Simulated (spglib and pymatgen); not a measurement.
Simulated powder pattern, Co Kα, λ = 1.79026 Å (kinematic, ideal powder, no thermal factors, no anomalous dispersion; the 14 strongest lines at most, above 1 %, up to 2θ = 90°):

```
2θ (°)  I/Imax (%)
------  ----------
11.54           18
12.09           21
15.61           21
26.95           23
30.29           74
30.33           39
31.51           40
32.13          100
32.15           37
37.90           40
44.70           37
45.02           17
47.88           27
50.11           30
```

Task: Which structure gives this pattern?
A) K2SnTe3, Cmce (No. 64), a = 23.2877 Å, b = 8.7388 Å, c = 8.7698 Å, α = β = γ = 90.00°
B) KSnI3, Pnma (No. 62), a = 10.4488 Å, b = 4.7082 Å, c = 16.9976 Å, α = β = γ = 90.00°
C) CsSnI3, Pnma (No. 62), a = 10.5977 Å, b = 4.7828 Å, c = 17.9646 Å, α = β = γ = 90.00°
D) K2SnO3, Pnma (No. 62), a = 5.7684 Å, b = 10.3366 Å, c = 7.0332 Å, α = β = γ = 90.00°

Result: B, KSnI3, Pnma (No. 62), a = 10.4488 Å, b = 4.7082 Å, c = 16.9976 Å, α = β = γ = 90.00°

Other candidates: CsSnI3, DFT-relaxed, Materials Project mp-27381; K2SnTe3, DFT-relaxed, Materials Project mp-29835; K2SnO3, DFT-relaxed, Materials Project mp-17730.

Structure: Materials Project mp-1097015, relaxed with DFT. Worked out with spglib and pymatgen to 0.01 Å.
